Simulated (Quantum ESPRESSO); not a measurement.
**Quantum ESPRESSO run on TlBr (Pm-3m, 2 atoms in the cell): self-consistent single point**

Computed with LDA (PZ), GBRV 1.5 ultrasoft (LDA) pseudopotentials (plane waves; Quantum ESPRESSO 7.5).

Input as run:

```fortran
&control
  calculation = 'scf'
  prefix = 'scf'
  outdir = './out'
  pseudo_dir = './'
  verbosity = 'high'
  tprnfor = .true.
  tstress = .true.
/
&system
  ibrav = 0
  nat = 2
  ntyp = 2
  ecutwfc = 40
  ecutrho = 200
  occupations = 'smearing'
  smearing = 'fermi-dirac'
  degauss = 0.000734986
/
&electrons
  conv_thr = 1.0d-9
  mixing_beta = 0.5
/
ATOMIC_SPECIES
Tl   204.3800  tl_lda_v1.2.uspp.F.UPF
Br    79.9040  br_lda_v1.4.uspp.F.UPF
CELL_PARAMETERS bohr
   7.562627259     0.000000000     0.000000000
   0.000000000     7.562627259     0.000000000
   0.000000000     0.000000000     7.562627259
ATOMIC_POSITIONS angstrom
Tl    0.000000000    0.000000000    0.000000000
Br    2.000985000    2.000985000    2.000985000
K_POINTS automatic
6 6 6  0 0 0
```

Output, abridged:

```
     Message from routine setup:
     using ibrav=0 with symmetry is DISCOURAGED, use correct ibrav instead
     G-vector sticks info
     --------------------
     sticks:   dense  smooth     PW     G-vecs:    dense   smooth      PW
     Sum         901     725    221                20479    14771    2517

     bravais-lattice index     =            0
     lattice parameter (alat)  =       7.5626  a.u.
     unit-cell volume          =     432.5318 (a.u.)^3
     number of atoms/cell      =            2
     number of atomic types    =            2
     number of electrons       =        20.00
     number of Kohn-Sham states=           14
     kinetic-energy cutoff     =      40.0000  Ry
     charge density cutoff     =     200.0000  Ry
     scf convergence threshold =      1.0E-09
     mixing beta               =       0.5000
     number of iterations used =            8  plain     mixing
     Exchange-correlation=  SLA  PZ   NOGX NOGC
                           (   1   1   0   0   0   0   0)

     crystal axes: (cart. coord. in units of alat)
               a(1) = (   1.000000   0.000000   0.000000 )
               a(2) = (   0.000000   1.000000   0.000000 )
               a(3) = (   0.000000   0.000000   1.000000 )

     reciprocal axes: (cart. coord. in units 2 pi/alat)
               b(1) = (  1.000000  0.000000  0.000000 )
               b(2) = (  0.000000  1.000000  0.000000 )
               b(3) = (  0.000000  0.000000  1.000000 )

     ./tl_lda_v1.2.uspp.F.UPF
     Pseudo is Ultrasoft + core correction, Zval = 13.0
     Using radial grid of  899 points,  6 beta functions with:
     Q(r) pseudized with  6 coefficients,  rinner =    1.100   1.100   1.100
                                                       1.100   1.100

     ./br_lda_v1.4.uspp.F.UPF
     Pseudo is Ultrasoft + core correction, Zval =  7.0
     Using radial grid of  879 points,  6 beta functions with:
     Q(r) pseudized with  8 coefficients,  rinner =    1.100   1.100   1.100
                                                       1.100   1.100

     atomic species   valence    mass     pseudopotential
     Tl               13.00   204.38000     Tl( 1.00)
     Br                7.00    79.90400     Br( 1.00)

     48 Sym. Ops., with inversion, found

   Cartesian axes

     site n.     atom                  positions (alat units)
         1        Tl     tau(   1) = (   0.0000000   0.0000000   0.0000000  )
         2        Br     tau(   2) = (   0.5000000   0.5000000   0.5000000  )

   Crystallographic axes

     site n.     atom                  positions (cryst. coord.)
         1        Tl     tau(   1) = (  0.0000000  0.0000000  0.0000000  )
         2        Br     tau(   2) = (  0.5000000  0.5000000  0.5000000  )

     number of k points=    20  Fermi-Dirac smearing, width (Ry)=  0.0007
                       cart. coord. in units 2pi/alat
        k(    1) = (   0.0000000   0.0000000   0.0000000), wk =   0.0092593
        k(    2) = (   0.0000000   0.0000000   0.1666667), wk =   0.0555556
        k(    3) = (   0.0000000   0.0000000   0.3333333), wk =   0.0555556
   [... 17 lines left out ...]

     Dense  grid:    20479 G-vectors     FFT dimensions: (  36,  36,  36)

     Smooth grid:    14771 G-vectors     FFT dimensions: (  32,  32,  32)

     Initial potential from superposition of free atoms

     starting charge      19.9965, renormalised to      20.0000

     negative rho (up, down):  5.052E-02 0.000E+00

     Self-consistent Calculation

     iteration #  1     ecut=    40.00 Ry     beta= 0.50
     Davidson diagonalization with overlap

---- Real-time Memory Report at c_bands before calling an iterative solver
           108 MiB given to the printing process from OS
            29 MiB allocation reported by mallinfo(arena+hblkhd)
------------------
     ethr =  1.00E-02,  avg # of iterations =  5.2

     Threshold (ethr) on eigenvalues was too large:
     Diagonalizing with lowered threshold

     Davidson diagonalization with overlap

---- Real-time Memory Report at c_bands before calling an iterative solver
           121 MiB given to the printing process from OS
            34 MiB allocation reported by mallinfo(arena+hblkhd)
------------------
     ethr =  2.54E-04,  avg # of iterations =  3.3

     negative rho (up, down):  5.032E-02 0.000E+00

     total energy              =    -191.51366842 Ry
     estimated scf accuracy    <       0.05064896 Ry

     iteration #  2     ecut=    40.00 Ry     beta= 0.50
     Davidson diagonalization with overlap

---- Real-time Memory Report at c_bands before calling an iterative solver
           124 MiB given to the printing process from OS
            37 MiB allocation reported by mallinfo(arena+hblkhd)
------------------
     ethr =  2.53E-04,  avg # of iterations =  2.0

     negative rho (up, down):  5.021E-02 0.000E+00

     total energy              =    -191.52656333 Ry
     estimated scf accuracy    <       0.00412913 Ry

     iteration #  3     ecut=    40.00 Ry     beta= 0.50
     Davidson diagonalization with overlap

---- Real-time Memory Report at c_bands before calling an iterative solver
           125 MiB given to the printing process from OS
            37 MiB allocation reported by mallinfo(arena+hblkhd)
------------------
     ethr =  2.06E-05,  avg # of iterations =  2.9

     negative rho (up, down):  5.006E-02 0.000E+00

     total energy              =    -191.52706805 Ry
     estimated scf accuracy    <       0.00050400 Ry

   [... 5 blocks of this kind left out ...]

     iteration #  9     ecut=    40.00 Ry     beta= 0.50
     Davidson diagonalization with overlap

---- Real-time Memory Report at c_bands before calling an iterative solver
           127 MiB given to the printing process from OS
            40 MiB allocation reported by mallinfo(arena+hblkhd)
------------------
     ethr =  1.38E-11,  avg # of iterations =  6.0

     negative rho (up, down):  4.996E-02 0.000E+00

     total energy              =    -191.52717720 Ry
     estimated scf accuracy    <       0.00000002 Ry

     iteration # 10     ecut=    40.00 Ry     beta= 0.50
     Davidson diagonalization with overlap

---- Real-time Memory Report at c_bands before calling an iterative solver
           127 MiB given to the printing process from OS
            41 MiB allocation reported by mallinfo(arena+hblkhd)
------------------
     ethr =  1.38E-11,  avg # of iterations =  3.0

     negative rho (up, down):  4.996E-02 0.000E+00

     End of self-consistent calculation

          k = 0.0000 0.0000 0.0000 (  1839 PWs)   bands (ev):

    -8.9592  -5.2779  -5.2779  -5.1068  -5.1068  -5.1068  -0.0530   3.4939
     3.4939   3.4939  11.6391  11.7352  11.7352  11.7352

     occupation numbers
     1.0000   1.0000   1.0000   1.0000   1.0000   1.0000   1.0000   1.0000
     1.0000   1.0000   0.0000   0.0000   0.0000   0.0000

          k = 0.0000 0.0000 0.1667 (  1839 PWs)   bands (ev):

    -8.9051  -5.2755  -5.2457  -5.1216  -5.1216  -5.1053  -0.2507   3.6092
     3.6092   3.6189   9.7473  11.3827  11.3827  11.8121

     occupation numbers
     1.0000   1.0000   1.0000   1.0000   1.0000   1.0000   1.0000   1.0000
     1.0000   1.0000   0.0000   0.0000   0.0000   0.0000

   [... 18 blocks of this kind left out ...]

     the Fermi energy is     5.7915 ev

!    total energy              =    -191.52717721 Ry
     estimated scf accuracy    <          9.1E-10 Ry
     smearing contrib. (-TS)   =       0.00000000 Ry
     internal energy E=F+TS    =    -191.52717721 Ry

     The total energy is F=E-TS. E is the sum of the following terms:
     one-electron contribution =     -31.58080415 Ry
     hartree contribution      =      28.75520402 Ry
     xc contribution           =     -87.61459087 Ry
     ewald contribution        =    -101.08698621 Ry

     convergence has been achieved in  10 iterations

     negative rho (up, down):  4.996E-02 0.000E+00

     Forces acting on atoms (cartesian axes, Ry/au):

     atom    1 type  1   force =     0.00000000    0.00000000    0.00000000
     atom    2 type  2   force =     0.00000000    0.00000000    0.00000000

     Total force =     0.000000     Total SCF correction =     0.000000

     negative rho (up, down):  4.996E-02 0.000E+00
          total   stress  (Ry/bohr**3)                   (kbar)     P=      -37.55
  -0.00025526   0.00000000   0.00000000          -37.55        0.00        0.00
   0.00000000  -0.00025526   0.00000000            0.00      -37.55        0.00
   0.00000000   0.00000000  -0.00025526            0.00        0.00      -37.55

   JOB DONE.
```

The run converged in 10 iterations.

The starting cell has typed, rounded lattice constants, without a prior relaxation at this level. Its lattice was rescaled by up to half a per cent. With a pressure of about -4 GPa the cell is away from its equilibrium volume at this level.
